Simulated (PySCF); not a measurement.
BeF, SMILES [Be+][F], charge +1. The structure is a stationary point at PBE-D3(BJ)/def2-TZVPD. The spin state was assumed, not searched.

These are PBE-D3(BJ)/def2-TZVPD in PySCF 2.14.0 values and carry that method's errors.

Harmonic wavenumbers (cm⁻¹): 1381. Rotational constants (GHz): 46.74 (linear); symmetry number 1.

Q: Work out the zero-point energy and the ideal-gas rigid-rotor harmonic-oscillator thermochemistry at 298.15 K and 1 atm.

A: ZPE = ½ Σ hcν = ½ × 1381 cm⁻¹ = 8.26 kJ/mol. H − E(el) = 16.96 kJ/mol. Entropy in J/(mol K): translation 150.31, rotation 48.97, vibration 0.08, total 199.36. G − E(el) = -42.48 kJ/mol. Cp = 29.57 J/(mol K).
